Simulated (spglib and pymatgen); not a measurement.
# Ag3Sb: a form to analyse

```yaml
crystal:
  lattice:
    - [3.25936, 0.00000, 0.00000]
    - [0.00000, 4.81374, 0.00000]
    - [0.00000, 0.00000, 5.16770]
  atoms:
    - { symbol: Ag, position: [0.50000, 0.50000, 0.83089] }
    - { symbol: Ag, position: [0.00000, 0.50000, 0.34910] }
    - { symbol: Ag, position: [0.50000, 0.00000, 0.49730] }
    - { symbol: Sb, position: [0.00000, 0.00000, 0.00272] }
```

Q: Give it as an XYZ file.

A: 
```xyz
4
Lattice="3.2594 0.0000 0.0000 0.0000 4.8137 0.0000 0.0000 0.0000 5.1677" Properties=species:S:1:pos:R:3 pbc="T T T"
Ag     1.6297     2.4069     4.2938
Ag     0.0000     2.4069     1.8040
Ag     1.6297     0.0000     2.5699
Sb     0.0000     0.0000     0.0141
```

The structure is the DFT-relaxed one (GGA, GGA+U or r2SCAN) of Materials Project entry mp-2273. Analysis: spglib and pymatgen, 0.01 Å.
